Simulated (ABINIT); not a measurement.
ABINIT run on CdTe (R3m, 2 atoms in the cell): self-consistent single point.

Method: PBE, PAW (JTH v2.0 PBE PAW) (plane waves; ABINIT 10.0.3).

The change in words: lattice scaled by 0.98; pawecutdg: 1088 eV → 2177 eV. Reference geometry:
```
CELL_PARAMETERS angstrom
      0.00000     3.24972     3.24972
      3.24972     0.00000     3.24972
      3.24972     3.24972     0.00000
ATOMIC_POSITIONS crystal
  Cd 0.00444 0.00444 0.00444
  Te 0.25000 0.25000 0.25000
```

Reference input (self-consistent single point, DFT, PBE, plane waves, PAW (JTH v2.0 PBE PAW)): pseudos = [Cd.GGA_PBE-JTH.xml, Te.GGA_PBE-JTH.xml]; ecut = 544 eV; pawecutdg = 1088 eV; occopt = 3; tsmear = 0.05 eV; ngkpt = 3 3 3; nshiftk = 1; shiftk = 0 0 0; potentials = JTH v2.0 PBE PAW; nband = 14; kptopt = 1; nstep = 50. This run's input differs from it in these lines:

```diff
@@ -5,5 +5,5 @@
 rprim
-         0.0000000000    6.1410807817    6.1410807817
-         6.1410807817    0.0000000000    6.1410807817
-         6.1410807817    6.1410807817    0.0000000000
+        -0.0000000000    6.0182599220    6.0182599220
+         6.0182599220   -0.0000000000    6.0182599220
+         6.0182599220    6.0182599220   -0.0000000000
 natom 2
@@ -16,3 +16,3 @@
 ecut 544 eV
-pawecutdg 1088 eV
+pawecutdg 2177 eV
 occopt 3
```

Log, with long lists cut:

```
--- !BeginCycle
solver: {iscf: 17, nstep: 50, nline: 4, wfoptalg: 10, }
tolerances: {tolvrs: 1.00E-12, }
...

     iter   Etot(hartree)      deltaE(h)  residm     nres2
 ETOT  1  -55.814301713183    -5.581E+01 1.089E-01 7.904E+00
 ETOT  2  -55.891722089253    -7.742E-02 4.151E-02 1.149E+00
 ETOT  3  -55.890884455542     8.376E-04 2.383E-02 3.801E-01
 ETOT  4  -55.891470028894    -5.856E-04 8.810E-03 1.535E-01
 ETOT  5  -55.892161578987    -6.916E-04 3.326E-01 1.653E-02
   [... 16 lines left out ...]
 ETOT 22  -55.892301734202    -2.203E-12 3.236E-05 3.948E-11
 ETOT 23  -55.892301734204    -1.833E-12 2.271E-05 1.514E-11
 ETOT 24  -55.892301734204    -3.055E-13 1.702E-05 2.680E-11
 ETOT 25  -55.892301734206    -1.265E-12 1.204E-05 2.353E-13
 At SCF step   25       nres2   =  2.35E-13 < tolvrs=  1.00E-12 =>converged.

 Cartesian components of stress tensor (hartree/bohr^3)
  sigma(1 1)= -2.19422842E-04  sigma(3 2)= -2.19249781E-05
  sigma(2 2)= -2.19422842E-04  sigma(3 1)= -2.19249781E-05
  sigma(3 3)= -2.19422842E-04  sigma(2 1)= -2.19249781E-05

 ----iterations are completed or convergence reached----

 reduced coordinates (array xred) for    2 atoms
       0.004442000000      0.004442000000      0.004442000000
       0.250000000000      0.250000000000      0.250000000000
 cartesian forces (eV/Angstrom) at end:
    1     -0.17959918849764    -0.17959918849764    -0.17959918849764
    2      0.17959918849764     0.17959918849764     0.17959918849764
 frms,max,avg= 1.7959919E-01 1.7959919E-01  -6.573E-06 -6.573E-06 -6.573E-06 e/A
   [... lines left out ...]
 Fermi (or HOMO) energy (hartree) =  -0.06969   Average Vxc (hartree)=  -0.31516
   [... lines left out ...]
'-kT*entropy'       : -5.97003544659338E-07
total_energy        : -5.58923016943936E+01
total_energy_eV     : -1.52090687622507E+03
...

-Cartesian components of stress tensor (GPa)         [Pressure=  6.4556E+00 GPa]
- sigma(1 1)= -6.45564181E+00  sigma(3 2)= -6.45055018E-01
- sigma(2 2)= -6.45564181E+00  sigma(3 1)= -6.45055018E-01
- sigma(3 3)= -6.45564181E+00  sigma(2 1)= -6.45055018E-01

 Calculation completed.
```

The run converged in 25 iterations. 

The starting cell has typed, rounded lattice constants, without a prior relaxation at this level. Its lattice was rescaled by up to half a per cent. One atom was moved a little off its site on purpose. For this run, on top of that: lattice scaled by 0.98.

These are the values that this program gave, and no reference: the one-centre exchange-correlation terms come from a truncated expansion.
